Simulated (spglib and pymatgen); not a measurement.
```xyz
34
Lattice="4.7931 0.0000 0.0000 0.0000 7.5705 0.0000 -0.0961 0.0000 10.0410" Properties=species:S:1:pos:R:3 pbc="T T T"
Y      4.7067     4.5900     8.3219
Y     -0.0097     2.9805     1.7190
Y     -0.0578     0.8047     6.7395
Y      4.7548     6.7658     3.3015
Be     2.1524     6.9119     8.3792
Be     2.5445     0.6586     1.6618
Be     2.4965     3.1266     6.6823
Be     2.2005     4.4439     3.3587
Fe     0.0000     0.0000     0.0000
Fe    -0.0481     3.7853     5.0205
Si     2.4340     5.9012     5.8007
Si     2.2630     1.6693     4.2403
Si     2.2149     2.1160     9.2608
Si     2.4821     5.4546     0.7802
O      3.2283     4.5915     6.4433
O      1.4687     2.9790     3.5977
O      1.4206     0.8063     8.6182
O      3.2763     6.7643     1.4228
O      0.9025     3.1229     6.7124
O      3.7944     4.4477     3.3286
O      3.7464     6.9081     8.3491
O      0.9506     0.6624     1.6919
O      3.2349     1.6148     0.4970
O      1.4621     5.9558     9.5439
O      1.5101     5.4001     4.5235
O      3.1868     2.1705     5.5175
O      3.6500     4.4333     0.2912
O      1.0469     3.1372     9.7498
O      1.0950     0.6480     4.7293
O      3.6019     6.9225     5.3117
O      1.4161     6.4213     6.9835
O      3.2808     1.1492     3.0575
O      3.2328     2.6361     8.0780
O      1.4642     4.9345     1.9630
```

**Question.** Reduce this cell to its standard setting and name the space group.

**Answer.** Monoclinic, point group 2/m, Pearson symbol mP34; the primitive cell holds 34 atoms. Sites, in one of the equivalent choices of origin:

Space group P2₁/c (No. 14); a = 4.793 Å, b = 7.571 Å, c = 10.041 Å, α = 90.00°, β = 90.55°, γ = 90.00°

```json
[
 {"atom": "Y", "site": "4e", "symmetry": "1", "x": "0.0014", "y": "0.3937", "z": "0.1712"},
 {"atom": "Be", "site": "4e", "symmetry": "1", "x": "0.5342", "y": "0.0870", "z": "0.1655"},
 {"atom": "Fe", "site": "2a", "symmetry": "-1", "x": "0.0000", "y": "0.0000", "z": "0.0000"},
 {"atom": "Si", "site": "4e", "symmetry": "1", "x": "0.4806", "y": "0.2205", "z": "0.4223"},
 {"atom": "O", "site": "4e", "symmetry": "1", "x": "0.3136", "y": "0.3935", "z": "0.3583"},
 {"atom": "O", "site": "4e", "symmetry": "1", "x": "0.2017", "y": "0.0875", "z": "0.1685"},
 {"atom": "O", "site": "4e", "symmetry": "1", "x": "0.6759", "y": "0.2133", "z": "0.0495"},
 {"atom": "O", "site": "4e", "symmetry": "1", "x": "0.2379", "y": "0.0856", "z": "0.4710"},
 {"atom": "O", "site": "4e", "symmetry": "1", "x": "0.6906", "y": "0.1518", "z": "0.3045"}
]
```

Coordinates from mp-18959 of the Materials Project (computed, not measured). Worked out with spglib and pymatgen to 0.01 Å.
